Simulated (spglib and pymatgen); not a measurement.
Space group P2₁/c (No. 14); a = 5.4763 Å, b = 5.8501 Å, c = 9.4908 Å, α = γ = 90.00°, β = 124.65°

```json
[
 {"atom": "Li", "site": "2a", "symmetry": "-1", "x": "0.0000", "y": "0.0000", "z": "0.0000"},
 {"atom": "Nd", "site": "4e", "symmetry": "1", "x": "0.2311", "y": "0.5714", "z": "0.2486"},
 {"atom": "Os", "site": "2d", "symmetry": "-1", "x": "0.5000", "y": "0.0000", "z": "0.5000"},
 {"atom": "O", "site": "4e", "symmetry": "1", "x": "0.2657", "y": "0.2882", "z": "0.4450"},
 {"atom": "O", "site": "4e", "symmetry": "1", "x": "0.6421", "y": "0.4666", "z": "0.2436"},
 {"atom": "O", "site": "4e", "symmetry": "1", "x": "0.8453", "y": "0.3151", "z": "0.0490"}
]
```

Question: Compute the powder pattern for Mo Kα radiation (λ = 0.71073 Å).

Answer: Simulated powder pattern, Mo Kα, λ = 0.71073 Å (kinematic, ideal powder, no thermal factors, no anomalous dispersion; the 30 strongest lines at most, above 1 %, up to 2θ = 45°):

```json
[
 {"2θ (°)": "8.71", "d (Å)": "4.682", "I/Imax (%)": "71", "hkl": "(011)"},
 {"2θ (°)": "9.05", "d (Å)": "4.505", "I/Imax (%)": "21", "hkl": "(100)"},
 {"2θ (°)": "9.14", "d (Å)": "4.462", "I/Imax (%)": "41", "hkl": "(-1 0 2)"},
 {"2θ (°)": "11.43", "d (Å)": "3.569", "I/Imax (%)": "15", "hkl": "(110)"},
 {"2θ (°)": "11.50", "d (Å)": "3.548", "I/Imax (%)": "15", "hkl": "(-1 1 2)"},
 {"2θ (°)": "13.96", "d (Å)": "2.925", "I/Imax (%)": "39", "hkl": "(020)"},
 {"2θ (°)": "14.56", "d (Å)": "2.804", "I/Imax (%)": "100", "hkl": "(111)"},
 {"2θ (°)": "14.67", "d (Å)": "2.783", "I/Imax (%)": "100", "hkl": "(-1 1 3)"},
 {"2θ (°)": "14.91", "d (Å)": "2.739", "I/Imax (%)": "21", "hkl": "(021)"},
 {"2θ (°)": "14.91", "d (Å)": "2.738", "I/Imax (%)": "51", "hkl": "(-2 0 2)"},
 {"2θ (°)": "16.66", "d (Å)": "2.453", "I/Imax (%)": "15", "hkl": "(120)"},
 {"2θ (°)": "16.71", "d (Å)": "2.446", "I/Imax (%)": "11", "hkl": "(-1 2 2)"},
 {"2θ (°)": "17.19", "d (Å)": "2.378", "I/Imax (%)": "12", "hkl": "(013)"},
 {"2θ (°)": "17.25", "d (Å)": "2.370", "I/Imax (%)": "28", "hkl": "(-2 1 1)"},
 {"2θ (°)": "20.48", "d (Å)": "1.999", "I/Imax (%)": "40", "hkl": "(-2 2 2)"},
 {"2θ (°)": "20.98", "d (Å)": "1.952", "I/Imax (%)": "31", "hkl": "(004)"},
 {"2θ (°)": "21.06", "d (Å)": "1.944", "I/Imax (%)": "13", "hkl": "(023)"},
 {"2θ (°)": "21.11", "d (Å)": "1.940", "I/Imax (%)": "11", "hkl": "(-2 2 1)"},
 {"2θ (°)": "21.19", "d (Å)": "1.933", "I/Imax (%)": "11", "hkl": "(-2 2 3)"},
 {"2θ (°)": "22.31", "d (Å)": "1.837", "I/Imax (%)": "15", "hkl": "(122)+(-1 3 1)"},
 {"2θ (°)": "22.91", "d (Å)": "1.790", "I/Imax (%)": "16", "hkl": "(130)"},
 {"2θ (°)": "22.94", "d (Å)": "1.787", "I/Imax (%)": "25", "hkl": "(-1 3 2)+(-2 1 5)"},
 {"2θ (°)": "25.29", "d (Å)": "1.624", "I/Imax (%)": "20", "hkl": "(024)"},
 {"2θ (°)": "25.71", "d (Å)": "1.597", "I/Imax (%)": "40", "hkl": "(-3 1 1)+(202)"},
 {"2θ (°)": "25.91", "d (Å)": "1.585", "I/Imax (%)": "25", "hkl": "(-3 1 5)"},
 {"2θ (°)": "25.97", "d (Å)": "1.582", "I/Imax (%)": "14", "hkl": "(-2 0 6)"},
 {"2θ (°)": "29.37", "d (Å)": "1.402", "I/Imax (%)": "13", "hkl": "(222)"},
 {"2θ (°)": "29.60", "d (Å)": "1.391", "I/Imax (%)": "15", "hkl": "(-2 2 6)+(140)"},
 {"2θ (°)": "33.30", "d (Å)": "1.240", "I/Imax (%)": "11", "hkl": "(115)"},
 {"2θ (°)": "33.46", "d (Å)": "1.235", "I/Imax (%)": "11", "hkl": "(-1 1 7)"}
]
```

Coordinates from mp-12450 of the Materials Project (computed, not measured). Analysis: spglib and pymatgen, 0.01 Å.
